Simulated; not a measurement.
Consider the energy of the free MoS2(0001) layer (cell A) over MoS2 (P6₃/mmc). Reaction: MoS2 (P6₃/mmc) → cell A. The sign is products less reactants. The value is per atom of the right-hand side.

Cell A: a layer of MoS2 (P6₃/mmc), 3 atoms, hexagonal cell of 3.15 Å (8.6 Å²), symmetry P-6m2, 3.1 Å thick under 16 Å of vacuum, in-plane vectors held at the crystal's; planes from bottom to top: S | Mo | S; all atoms within 0.5 Å of the crystal's sites, so no reconstruction; spin state with PBE: run without spin, k-point mesh 11×11×1.
```xyz
3
Lattice="3.1493 0.0000 0.0000 -1.5746 2.7274 0.0000 0.0000 0.0000 19.0762" Properties=species:S:1:pos:R:3 pbc="T T T"
Mo     0.0000     1.8182     9.5381
S      1.5746     0.9091    11.1071
S      1.5746     0.9091     7.9691
```

Reference: MoS2 (P6₃/mmc), 6 atoms in the cell, a perfect crystal on lattice vectors that match the other cells'; spin state with PBE: run without spin, k-point mesh 11×11×3 on the run's own vectors.

Computed with an electronic-structure code (plane waves, PAW), its PAW set soft_1, cutoff 420 eV, 500 eV for r2SCAN. The structures are at rest with PBE+D3(BJ), within the held lattices; other levels are single points on them. HSE06 runs on coarser k-point meshes, mended by the PBE difference between the two meshes. Neutral cells; Fermi-Dirac smearing of at most 0.05 eV in the solids, energies taken to zero width. The lattices are those relaxed with PBE+D3(BJ), so at other levels the solids can be strained, which adds to the spread. A dispersion term (D3(BJ), or D4 for r2SCAN) was computed beside these levels and is taken off wherever the name lacks it. Static lattices, no vibrational contributions. The structures are the rest points that the relaxations reached, not proven lowest. The d electrons get no Hubbard U.

Task: Predict the value from PBE+D3(BJ).

Result: 94 meV/atom, for MoS2 (P6₃/mmc) → cell A.

Task: How does the value move with the functional?

Result: 
```tsv
Level	value (meV/atom)	less PBE+D3(BJ)
r2SCAN	1	-93
r2SCAN+D4	54	-40
HSE06	-20	-114
```

The levels span 114 meV/atom, from HSE06 (-20) to PBE+D3(BJ) (94). They disagree on the sign.

The program is a quantum-chemistry and plane-wave code.
